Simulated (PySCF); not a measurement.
Gas-phase reaction: 2 AlClF + 2 HCl = 2 AlCl₂ + 2 F + H₂

Computed with PySCF and rigid-rotor harmonic-oscillator thermochemistry at 1 bar. 'Table' is the NASA 1993 thermochemical table (part measured, part estimated). After a fit of one offset per element over all species, the range-separated, M06-2X, PBE0/def2-QZVP and CCSD(T)/def2-TZVPP enthalpies, where run, lie to one side of the table for AlClF (+54 kJ/mol), AlCl₂ (+44 kJ/mol): a fault of the table's entry, another state or a shared error of the levels is possible; this was not checked at source. † marks an energy on the PBE0/def2-TZVP geometry and frequencies; other levels use their own. MP2 freezes the core. 6-31G* has spherical d functions here. Open shells (unrestricted): AlClF (multiplicity 2), AlCl₂ (multiplicity 2), F (multiplicity 2, electronic degeneracy 6); the rest are closed-shell singlets. Spin-orbit splitting is ignored; it lowers the true energy and changes the entropy of F. B3LYP is the form with VWN-RPA correlation. MP2 isn't extrapolated to the basis-set limit; its ΔH°(298 K) is 728.8 kJ in def2-SVP and 783.1 kJ in def2-TZVPP. The harmonic model lacks anharmonicity and excited electronic states, which grow with temperature; levels with a mode under 35 cm⁻¹ are left out. The table's entry may be an old estimate for AlClF, AlCl₂ (not checked at source).

ΔH° and ΔS° at 298 K: table 762 kJ, 87 J/K; B3LYP/6-31G* 706 kJ, 91 J/K; M06-2X/def2-TZVP† 726 kJ, 90 J/K; MP2/def2-SVP† 729 kJ, 90 J/K.

Question: With the heat capacities included, give log10 K at 500, 1200, 1400, 1600, 2500 K for each.

Answer: 
```
T (K)  table  B3LYP/6-31G*  M06-2X/def2-TZVP†  MP2/def2-SVP†
-----  -----  ------------  -----------------  -------------
500    -74.9         -68.9              -71.0          -71.3
1200   -28.0         -25.5              -26.3          -26.5
1400   -23.2         -21.0              -21.8          -21.9
1600   -19.6         -17.6              -18.3          -18.4
2500   -10.4          -9.2               -9.6           -9.7
```
Ten kJ in ΔG° is worth 1.04 decades in K at 500 K and 0.21 at 2500 K. Holding ΔH° and ΔS° at their 298 K values would give -11.4 (table), -10.0 (B3LYP/6-31G*), -10.4 (M06-2X/def2-TZVP†) at 2500 K.
